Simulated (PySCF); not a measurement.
Gas-phase reaction: 2 C3H4 (allene) + 4 F2 ⇌ 3 CH2CF2 + 2 HF

Energies from PySCF, thermal terms from the rigid-rotor harmonic-oscillator model, ideal gas at 1 bar. † marks an energy on the PBE0/def2-TZVP geometry and frequencies; other levels use their own. 6-31G* has spherical d functions here. All species are closed-shell singlets. B3LYP is the form with VWN-RPA correlation. The harmonic model lacks anharmonicity and excited electronic states, which grow with temperature; levels with a mode under 35 cm⁻¹ are left out.

```json
[
 {"level": "B3LYP/6-31G*", "ΔE electronic, kJ": "-1865", "ΔH°(298 K), kJ": "-1849", "ΔS°(298 K), J/K": "-150", "ΔG°(600 K), kJ": "-1759"},
 {"level": "HF/6-31G*", "ΔE electronic, kJ": "-2098", "ΔH°(298 K), kJ": "-2079", "ΔS°(298 K), J/K": "-152", "ΔG°(600 K), kJ": "-1988"},
 {"level": "HF/def2-TZVP†", "ΔE electronic, kJ": "-2173", "ΔH°(298 K), kJ": "-2155", "ΔS°(298 K), J/K": "-152", "ΔG°(600 K), kJ": "-2064"},
 {"level": "M06-2X/def2-TZVP†", "ΔE electronic, kJ": "-2070", "ΔH°(298 K), kJ": "-2052", "ΔS°(298 K), J/K": "-152", "ΔG°(600 K), kJ": "-1961"},
 {"level": "PBE/def2-TZVP†", "ΔE electronic, kJ": "-1898", "ΔH°(298 K), kJ": "-1879", "ΔS°(298 K), J/K": "-152", "ΔG°(600 K), kJ": "-1788"},
 {"level": "PBE0/def2-TZVP", "ΔE electronic, kJ": "-2009", "ΔH°(298 K), kJ": "-1990", "ΔS°(298 K), J/K": "-152", "ΔG°(600 K), kJ": "-1900"},
 {"level": "ωB97X-V/def2-TZVP†", "ΔE electronic, kJ": "-1997", "ΔH°(298 K), kJ": "-1979", "ΔS°(298 K), J/K": "-152", "ΔG°(600 K), kJ": "-1888"}
]
```
ΔH° is lowest at HF/def2-TZVP† and highest at B3LYP/6-31G*. No reference value is set beside these.
